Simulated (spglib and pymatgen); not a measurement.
**ErSi$_{2}$: one structure**

This cell was written in a non-standard basis with a shifted origin.

```
CELL_PARAMETERS angstrom
     -2.30282     4.69171    -2.04005
     -3.13138     4.24121     1.91924
      6.79007    -1.41562     1.25989
ATOMIC_POSITIONS crystal
  Er 0.26188 0.77349 0.98336
  Er 0.76188 0.27349 0.48336
  Si 0.01188 0.52349 0.06669
  Si 0.51188 0.02349 0.56669
  Si 0.01188 0.52349 0.40003
  Si 0.51188 0.02349 0.90003
```

Reduce this cell to its standard setting and name the space group.

Hexagonal, point group 6/mmm, Pearson symbol hP3; the primitive cell holds 3 atoms. Sites, in one of the equivalent choices of origin:

Space group P6/mmm (No. 191); a = 4.0701 Å, b = 4.0701 Å, c = 3.8615 Å, α = 90.00°, β = 90.00°, γ = 120.00°

```json
[
 {"atom": "Er", "site": "1a", "symmetry": "6/mmm", "x": "0.0000", "y": "0.0000", "z": "0.0000"},
 {"atom": "Si", "site": "2d", "symmetry": "-6m2", "x": "0.3333", "y": "0.6667", "z": "0.5000"}
]
```

Coordinates from mp-2145 of the Materials Project (computed, not measured). By spglib and pymatgen, symprec 0.01 Å.
